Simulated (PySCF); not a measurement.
Gas-phase reaction: SnH3Cl + 2 HCl ⇌ SnHCl3 + 4 H

Computed with PySCF and rigid-rotor harmonic-oscillator thermochemistry at 1 bar. † marks an energy on the PBE0/def2-TZVP geometry and frequencies; other levels use their own. MP2 and CCSD(T) freeze the core. Open shells (unrestricted): H (multiplicity 2); the rest are closed-shell singlets. B3LYP is the form with VWN-RPA correlation. Sn: scalar-relativistic def2 core potential, no spin-orbit coupling. SnH3Cl, SnHCl3: computed as isolated molecules; such fragments, hydroxides, amides, oligomers or adducts are transient or little studied in the gas. MP2 isn't extrapolated to the basis-set limit; its ΔH°(298 K) is 640.7 kJ in def2-SVP and 674.0 kJ in def2-TZVPP. CCSD(T) isn't extrapolated to the basis-set limit; its ΔH°(298 K) is 700.1 kJ in def2-SVP and 733.9 kJ in def2-TZVPP. The harmonic model lacks anharmonicity and excited electronic states, which grow with temperature; levels with a mode under 35 cm⁻¹ are left out. Soft modes under 120 cm⁻¹ make the harmonic entropy rough for SnHCl3.

| level | ΔE electronic, kJ | ΔH°(298 K), kJ | ΔS°(298 K), J/K | ΔG°(1200 K), kJ |
|---|---|---|---|---|
| B3LYP/def2-TZVP† | 790 | 739 | 155 | 520 |
| CCSD(T)/def2-SVP† | 751 | 700 | 155 | 481 |
| CCSD(T)/def2-TZVPP† | 785 | 734 | 155 | 515 |
| HF/def2-TZVP† | 577 | 526 | 155 | 307 |
| M06-2X/def2-TZVP† | 733 | 682 | 155 | 463 |
| MP2/def2-SVP† | 692 | 641 | 155 | 422 |
| PBE/def2-SVP | 726 | 677 | 156 | 457 |
| PBE0/def2-QZVP† | 750 | 699 | 155 | 480 |
| PBE0/def2-SVP† | 737 | 686 | 155 | 467 |
| r2SCAN/def2-TZVP† | 750 | 699 | 155 | 480 |
ΔH° is lowest at HF/def2-TZVP† and highest at B3LYP/def2-TZVP†. No reference value is set beside these.
